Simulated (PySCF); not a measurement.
C₄H₄Cl₂, SMILES C=C(Cl)C(=C)Cl.

The structure is a stationary point at B3LYP-D3(BJ)/def2-SVP. The values are those of a single conformer.

Two levels are set side by side: TDA-PBE/def2-SVPD (PySCF) and TDA-B3LYP/def2-SVPD (PySCF). Vertical, same geometry. The lowest singlet is HOMO−1→LUMO 90 % with PBE and HOMO−1→LUMO 93 % with the other functional; states are paired by order. Differences are taken from unrounded values.

| quantity | TDA-B3LYP | TDA-PBE | TDA-PBE minus TDA-B3LYP |
|---|---|---|---|
| lowest singlet excitation (eV) | 5.46 | 4.82 | -0.65 |
| lowest triplet excitation (TDA) (eV) | 3.08 | 3.05 | -0.03 |
| first bright state (f over 0.05) (eV) | 5.70 | 5.34 | -0.36 |
| its oscillator strength | 0.51 | 0.32 | -0.19 |

Functionals without exact exchange tend to place singlet excitations lower, as here. Differences between two approximate levels are no errors against the true value.

Rough cost on one machine, each run with all the roots and properties that it gave: TDA-B3LYP against TDA-PBE about 2 times.
